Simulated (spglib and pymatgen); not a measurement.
Space group F-43m (No. 216); a = b = c = 7.075 Å, α = β = γ = 90.00°

```
atom  site  symmetry       x       y       z
----  ----  --------  ------  ------  ------
Dy      4a      -43m  0.0000  0.0000  0.0000
Cu     16e       .3m  0.3760  0.3760  0.3760
Ag      4d      -43m  0.7500  0.7500  0.7500
```

Task: What layers does a cut along (211) meet, and what is the surface unit cell?

Result: Surface mesh 5.003 Å × 12.254 Å, angle 90.0°, area 61.31 Å². The stacking repeats (up to a lateral shift) every 1.444 Å. Layers (atoms within 0.1 Å grouped), per mesh:

```
layer  height (Å)      atoms  gap to next (Å)
-----  ----------  ---------  ---------------
1            0.00  Cu2 Ag Dy             0.71
2            0.72        Cu2             0.73
```

Coordinates from mp-1072033 of the Materials Project (computed, not measured). (spglib and pymatgen; tolerance 0.01 Å.)
